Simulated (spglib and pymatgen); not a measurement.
## Ca(MnAs)2: one structure

Space group P-3m1 (No. 164); a = 4.000 Å, b = 4.000 Å, c = 6.996 Å, α = 90.00°, β = 90.00°, γ = 120.00°

| atom | site | symmetry | x | y | z |
|---|---|---|---|---|---|
| Ca | 1a | -3m. | 0.0000 | 0.0000 | 0.0000 |
| Mn | 2d | 3m. | 0.6667 | 0.3333 | 0.3841 |
| As | 2d | 3m. | 0.3333 | 0.6667 | 0.2709 |

**Question.** Which lines does a powder of this crystal give with neutron radiation (λ = 1.5401 Å)?

**Answer.** Simulated powder pattern, neutron, λ = 1.5401 Å (kinematic, ideal powder, no thermal factors, coherent scattering alone; the 30 strongest lines at most, above 1 %, up to 2θ = 90°):

```json
[
 {"2θ (°)": "12.64", "d (Å)": "6.996", "I/Imax (%)": "24", "hkl": "(0001)"},
 {"2θ (°)": "25.44", "d (Å)": "3.498", "I/Imax (%)": "6.6", "hkl": "(0002)"},
 {"2θ (°)": "28.72", "d (Å)": "3.105", "I/Imax (%)": "100", "hkl": "(0 1 -1 1)+(1 0 -1 1)"},
 {"2θ (°)": "36.46", "d (Å)": "2.461", "I/Imax (%)": "56", "hkl": "(1 0 -1 2)+(0 1 -1 2)"},
 {"2θ (°)": "38.57", "d (Å)": "2.332", "I/Imax (%)": "1.1", "hkl": "(0003)"},
 {"2θ (°)": "45.29", "d (Å)": "2.000", "I/Imax (%)": "9.4", "hkl": "(1 1 -2 0)"},
 {"2θ (°)": "46.92", "d (Å)": "1.934", "I/Imax (%)": "7.5", "hkl": "(1 0 -1 3)+(0 1 -1 3)"},
 {"2θ (°)": "47.21", "d (Å)": "1.923", "I/Imax (%)": "12", "hkl": "(1 1 -2 1)"},
 {"2θ (°)": "52.25", "d (Å)": "1.749", "I/Imax (%)": "12", "hkl": "(0004)"},
 {"2θ (°)": "52.65", "d (Å)": "1.736", "I/Imax (%)": "11", "hkl": "(1 1 -2 2)"},
 {"2θ (°)": "54.51", "d (Å)": "1.681", "I/Imax (%)": "32", "hkl": "(2 0 -2 1)+(0 2 -2 1)"},
 {"2θ (°)": "59.11", "d (Å)": "1.561", "I/Imax (%)": "4.4", "hkl": "(1 0 -1 4)+(0 1 -1 4)"},
 {"2θ (°)": "59.48", "d (Å)": "1.552", "I/Imax (%)": "24", "hkl": "(0 2 -2 2)+(2 0 -2 2)"},
 {"2θ (°)": "60.96", "d (Å)": "1.518", "I/Imax (%)": "3.2", "hkl": "(1 1 -2 3)"},
 {"2θ (°)": "66.79", "d (Å)": "1.399", "I/Imax (%)": "1.5", "hkl": "(0005)"},
 {"2θ (°)": "67.25", "d (Å)": "1.391", "I/Imax (%)": "4.3", "hkl": "(0 2 -2 3)+(2 0 -2 3)"},
 {"2θ (°)": "71.59", "d (Å)": "1.317", "I/Imax (%)": "47", "hkl": "(1 1 -2 4)"},
 {"2θ (°)": "72.82", "d (Å)": "1.297", "I/Imax (%)": "15", "hkl": "(0 1 -1 5)+(1 0 -1 5)"},
 {"2θ (°)": "73.50", "d (Å)": "1.287", "I/Imax (%)": "42", "hkl": "(1 2 -3 1)+(2 1 -3 1)"},
 {"2θ (°)": "77.47", "d (Å)": "1.231", "I/Imax (%)": "3.1", "hkl": "(0 2 -2 4)+(2 0 -2 4)"},
 {"2θ (°)": "77.80", "d (Å)": "1.226", "I/Imax (%)": "34", "hkl": "(2 1 -3 2)+(1 2 -3 2)"},
 {"2θ (°)": "83.65", "d (Å)": "1.155", "I/Imax (%)": "3.9", "hkl": "(3 0 -3 0)"},
 {"2θ (°)": "84.39", "d (Å)": "1.146", "I/Imax (%)": "6.9", "hkl": "(1 1 -2 5)"},
 {"2θ (°)": "84.82", "d (Å)": "1.142", "I/Imax (%)": "6.5", "hkl": "(2 1 -3 3)+(1 2 -3 3)"},
 {"2θ (°)": "85.04", "d (Å)": "1.139", "I/Imax (%)": "5.2", "hkl": "(3 0 -3 1)+(0 3 -3 1)"},
 {"2θ (°)": "88.35", "d (Å)": "1.105", "I/Imax (%)": "4.7", "hkl": "(1 0 -1 6)+(0 1 -1 6)"},
 {"2θ (°)": "89.21", "d (Å)": "1.097", "I/Imax (%)": "5.3", "hkl": "(3 0 -3 2)+(0 3 -3 2)"}
]
```

Coordinates from mp-5498 of the Materials Project (computed, not measured). By spglib and pymatgen, symprec 0.01 Å.
